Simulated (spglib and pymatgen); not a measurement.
Space group R-3m, hexagonal axes (No. 166); a = b = 4.1297 Å, c = 23.2009 Å, α = β = 90.00°, γ = 120.00°

| atom | site | symmetry | x | y | z |
|---|---|---|---|---|---|
| Er | 3a | -3m | 0.0000 | 0.0000 | 0.0000 |
| Tl | 3b | -3m | 0.0000 | 0.0000 | 0.5000 |
| Se | 6c | 3m | 0.0000 | 0.0000 | 0.2661 |

In the conventional cell, repeated periodically, the Er atom at (0.0000, 0.0000, 0.0000) of the first cell is replaced by Sc; no atom relaxes.

Q: Which space group has the crystal after this change?

A: Trigonal, point group -3m (order 12, from 12), Pearson symbol hP12. Sites in one of the equivalent settings:

Space group P-3m1 (No. 164); a = b = 4.1297 Å, c = 23.2009 Å, α = β = 90.00°, γ = 120.00°

| atom | site | symmetry | x | y | z |
|---|---|---|---|---|---|
| Sc | 1a | -3m. | 0.0000 | 0.0000 | 0.0000 |
| Tl | 2d | 3m. | 0.3333 | 0.6667 | 0.1667 |
| Se | 2c | 3m. | 0.0000 | 0.0000 | 0.2661 |
| Se | 2d | 3m. | 0.6667 | 0.3333 | 0.0672 |
| Er | 2d | 3m. | 0.6667 | 0.3333 | 0.3333 |
| Tl | 1b | -3m. | 0.0000 | 0.0000 | 0.5000 |
| Se | 2d | 3m. | 0.3333 | 0.6667 | 0.4005 |

Coordinates from mp-570117 of the Materials Project (computed, not measured). (spglib and pymatgen; tolerance 0.01 Å.)
